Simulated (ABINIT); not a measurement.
Worked example: self-consistent single point of BAs (R3m, 2 atoms in the cell) in ABINIT.

Computed with PBE, PAW (JTH v2.0 PBE PAW) (plane waves; ABINIT).

```
BAs
1.0
    0.00000     2.38283     2.38283
    2.38283     0.00000     2.38283
    2.38283     2.38283     0.00000
B As
1 1
Direct
  0.00606   0.00606   0.00606
  0.25000   0.25000   0.25000
```

Reference input (self-consistent single point, DFT, PBE, plane waves, PAW (JTH v2.0 PBE PAW)): pseudos = [B.GGA_PBE-JTH.xml, As.GGA_PBE-JTH.xml]; ecut = 20 Ha; pawecutdg = 40 Ha; occopt = 3; tsmear = 0.02 eV; ngkpt = 5 5 5; nshiftk = 1; shiftk = 0 0 0; potentials = JTH v2.0 PBE PAW; nband = 14; kptopt = 1; nstep = 60. This run's input differs from it in these lines:

```diff
@@ -22,3 +22,3 @@
 kptopt 1
-ngkpt 5 5 5
+ngkpt 8 8 8
 nshiftk 1
```

Output, abridged:

```
--- !BeginCycle
solver: {iscf: 17, nstep: 60, nline: 4, wfoptalg: 10, }
tolerances: {tolvrs: 1.00E-12, }
...

     iter   Etot(hartree)      deltaE(h)  residm     nres2
 ETOT  1  -115.62343096853    -1.156E+02 5.155E+01 7.383E+00
 ETOT  2  -116.73917417156    -1.116E+00 4.199E-02 2.804E+00
 ETOT  3  -116.73359358423     5.581E-03 3.556E-02 8.867E-01
 ETOT  4  -116.73167680360     1.917E-03 6.189E-03 2.215E-02
 ETOT  5  -116.73169479582    -1.799E-05 4.415E-04 5.479E-03
   [... 6 lines left out ...]
 ETOT 12  -116.73172569280    -3.362E-10 3.568E-05 4.784E-10
 ETOT 13  -116.73172569287    -7.074E-11 1.544E-05 2.666E-11
 ETOT 14  -116.73172569286     1.670E-11 1.856E-05 3.025E-12
 ETOT 15  -116.73172569286    -3.411E-13 8.339E-06 2.934E-13
 At SCF step   15       nres2   =  2.93E-13 < tolvrs=  1.00E-12 =>converged.

 Cartesian components of stress tensor (hartree/bohr^3)
  sigma(1 1)= -1.36964298E-04  sigma(3 2)= -4.96744326E-05
  sigma(2 2)= -1.36964298E-04  sigma(3 1)= -4.96744326E-05
  sigma(3 3)= -1.36964298E-04  sigma(2 1)= -4.96744326E-05

 ----iterations are completed or convergence reached----

 reduced coordinates (array xred) for    2 atoms
       0.006057000000      0.006057000000      0.006057000000
       0.250000000000      0.250000000000      0.250000000000
 cartesian forces (eV/Angstrom) at end:
    1     -0.52877179186458    -0.52877179186458    -0.52877179186458
    2      0.52877179186458     0.52877179186458     0.52877179186458
 frms,max,avg= 5.2877179E-01 5.2877179E-01  -1.230E-05 -1.230E-05 -1.230E-05 e/A
   [... lines left out ...]
 Fermi (or HOMO) energy (hartree) =   0.28789   Average Vxc (hartree)=  -0.38464
 Fermi (or HOMO) energy (eV) =   7.83375   Average Vxc (eV)= -10.46666
   [... lines left out ...]
'-kT*entropy'       : -1.85315287179594E-14
total_energy        : -1.16731725696541E+02
total_energy_eV     : -3.17643179656882E+03
...

-Cartesian components of stress tensor (GPa)         [Pressure=  4.0296E+00 GPa]
- sigma(1 1)= -4.02962810E+00  sigma(3 2)= -1.46147202E+00
- sigma(2 2)= -4.02962810E+00  sigma(3 1)= -1.46147202E+00
- sigma(3 3)= -4.02962810E+00  sigma(2 1)= -1.46147202E+00

 Calculation completed.
```

The run converged in 15 iterations. 

The starting cell has typed, rounded lattice constants, without a prior relaxation at this level. Its lattice was rescaled by up to half a per cent. One atom was moved a little off its site on purpose. With a pressure of about 4 GPa the cell is away from its equilibrium volume at this level.

These are the values that this program gave, and no reference: the one-centre exchange-correlation terms come from a truncated expansion.

Cost on one core of a shared machine: roughly 50 s.
